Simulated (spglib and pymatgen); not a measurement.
# LuTiGe in P4/nmm

Space group P4/nmm, origin choice 1 (No. 129); a = b = 3.9850 Å, c = 7.5182 Å, α = β = γ = 90.00°

| atom | site | symmetry | x | y | z |
|---|---|---|---|---|---|
| Lu | 2c | 4mm | 0.0000 | 0.5000 | 0.3469 |
| Ti | 2a | -4m2 | 0.0000 | 0.0000 | 0.0000 |
| Ge | 2c | 4mm | 0.5000 | 0.0000 | 0.2518 |

Q: Expand the sites to the full conventional cell.

A: 6 atoms, in fractional coordinates:

| atom | x | y | z |
|---|---|---|---|
| Lu | 0.0000 | 0.5000 | 0.3469 |
| Lu | 0.5000 | 0.0000 | 0.6531 |
| Ti | 0.0000 | 0.0000 | 0.0000 |
| Ti | 0.5000 | 0.5000 | 0.0000 |
| Ge | 0.0000 | 0.5000 | 0.7482 |
| Ge | 0.5000 | 0.0000 | 0.2518 |

Coordinates from mp-19959 of the Materials Project (computed, not measured). Worked out with spglib and pymatgen to 0.01 Å.
